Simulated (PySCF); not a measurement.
Gas-phase reaction: 2 SiHCl + 6 SiH2Cl = 4 SiHCl2 + i-Si4H10

Energies from PySCF, thermal terms from the rigid-rotor harmonic-oscillator model, ideal gas at 1 bar. † marks an energy on the PBE0/def2-TZVP geometry and frequencies; other levels use their own. CCSD(T) freezes the core. Open shells (unrestricted): SiH2Cl (multiplicity 2), SiHCl2 (multiplicity 2); the rest are closed-shell singlets. SiHCl, SiH2Cl, SiHCl2: computed as isolated molecules; such fragments, hydroxides, amides, oligomers or adducts are transient or little studied in the gas. CCSD(T) isn't extrapolated to the basis-set limit.

CCSD(T)/def2-SVP† gives ΔH°(298 K) = -687 kJ.

Question: What do PBE0/def2-TZVP, r2SCAN/def2-TZVP†, PBE0/def2-SVP† give?

Answer: PBE0/def2-TZVP: -741 kJ; r2SCAN/def2-TZVP†: -757 kJ; PBE0/def2-SVP†: -750 kJ. For scale, ΔH°(298 K) is -687 kJ at this level, -723 kJ at ωB97M-V/def2-TZVP†, and runs from -838 to -570 kJ over the 17 levels computed.
